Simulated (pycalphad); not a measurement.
Computed with pycalphad from the COST 507 light-alloy database (1999), at 1 atm. These are 1990s assessments: newer ones move some temperatures and phases. The system is extrapolated from its subsystems; higher-order compounds may be missing.

How does the equilibrium phase assembly of Al-2.03Cu-13.3Fe (at.%) change on cooling from 1850 K to 530 K?


```
T (K)             phases above                phases below
------  ----------------------  --------------------------
1354.5                  liquid            AL13FE4 + liquid
902.0         AL13FE4 + liquid      AL13FE4 + fcc + liquid
820.7   AL13FE4 + fcc + liquid  AL13FE4 + ALCU_THETA + fcc
```
Changes were sought between steps of 40 K, so a narrower field can be missed.

Database names, with the compositions (at.%) that they take in these runs: AL13FE4: Al 76 Fe 24; ALCU_THETA: Al 67 Cu 32.
